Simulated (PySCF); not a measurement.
Gas-phase reaction: 2 GeSe + 6 O ⇌ 2 SeO2 + Ge2O2

Energies from PySCF, thermal terms from the rigid-rotor harmonic-oscillator model, ideal gas at 1 bar. † marks an energy on the PBE0/def2-TZVP geometry and frequencies; other levels use their own. MP2 and CCSD(T) freeze the core. 6-31G* has spherical d functions here. Open shells (unrestricted): O (multiplicity 3, electronic degeneracy 9); the rest are closed-shell singlets. Spin-orbit splitting is ignored; it lowers the true energy and changes the entropy of O. Ge, Se: all electrons, no relativistic terms. Ge2O2: computed as isolated molecules; such fragments, hydroxides, amides, oligomers or adducts are transient or little studied in the gas. MP2 isn't extrapolated to the basis-set limit; its ΔH°(298 K) is -2089.3 kJ in def2-SVP and -2415.6 kJ in def2-TZVPP. CCSD(T) isn't extrapolated to the basis-set limit; its ΔH°(298 K) is -1840.7 kJ in def2-SVP and -2139.0 kJ in def2-TZVPP. The harmonic model lacks anharmonicity and excited electronic states, which grow with temperature; levels with a mode under 35 cm⁻¹ are left out. Warning, large T1 diagnostic: SeO2 (CCSD(T)/def2-SVP†, CCSD(T)/def2-TZVPP†).

| level | ΔE electronic, kJ | ΔH°(298 K), kJ | ΔS°(298 K), J/K | ΔG°(600 K), kJ |
|---|---|---|---|---|
| CCSD(T)/def2-SVP† | -1863 | -1841 | -643 | -1451 |
| CCSD(T)/def2-TZVPP† | -2161 | -2139 | -643 | -1749 |
| HF/6-31G* | -518 | -491 | -650 | -97 |
| M06-2X/def2-TZVP† | -2222 | -2199 | -643 | -1809 |
| MP2/def2-SVP† | -2112 | -2089 | -643 | -1699 |
| LDA/def2-TZVP† | -3036 | -3014 | -643 | -2624 |
ΔH° is lowest at LDA/def2-TZVP† and highest at HF/6-31G*. No reference value is set beside these.
